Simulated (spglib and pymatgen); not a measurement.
# BaZr(SiO3)3 structure problem

Space group P-6c2 (No. 188); a = b = 6.8701 Å, c = 10.2055 Å, α = β = 90.00°, γ = 120.00°

| atom | site | symmetry | x | y | z |
|---|---|---|---|---|---|
| Ba | 2a | 3.2 | 0.0000 | 0.0000 | 0.0000 |
| Zr | 2e | 3.2 | 0.6667 | 0.3333 | 0.0000 |
| Si | 6k | m.. | 0.0550 | 0.6086 | 0.2500 |
| O | 12l | 1 | 0.4090 | 0.3247 | 0.1172 |
| O | 6k | m.. | 0.1389 | 0.4214 | 0.2500 |

### Question
Which reflections appear in the electron diffraction pattern down [001]?

### Answer
one of each Friedel pair, out to 0.44 1/Å (kinematic intensities, thin crystal, no double diffraction; above 0.5 % of the strongest):

| hkl | g (1/Å) | d (Å) | I (%) |
|---|---|---|---|
| 100 | 0.168 | 5.950 | 25 |
| 1 -1 0 | 0.168 | 5.950 | 25 |
| 010 | 0.168 | 5.950 | 25 |
| 2 -1 0 | 0.291 | 3.435 | 38 |
| 110 | 0.291 | 3.435 | 38 |
| 1 -2 0 | 0.291 | 3.435 | 38 |
| 200 | 0.336 | 2.975 | 85 |
| 2 -2 0 | 0.336 | 2.975 | 85 |
| 020 | 0.336 | 2.975 | 85 |
| 3 -1 0 | 0.445 | 2.249 | 42 |
| 3 -2 0 | 0.445 | 2.249 | 42 |
| 210 | 0.445 | 2.249 | 42 |
| 2 -3 0 | 0.445 | 2.249 | 42 |
| 120 | 0.445 | 2.249 | 42 |
| 1 -3 0 | 0.445 | 2.249 | 42 |

Structure: Materials Project mp-1214228, relaxed with DFT. Analysis: spglib and pymatgen, 0.01 Å.
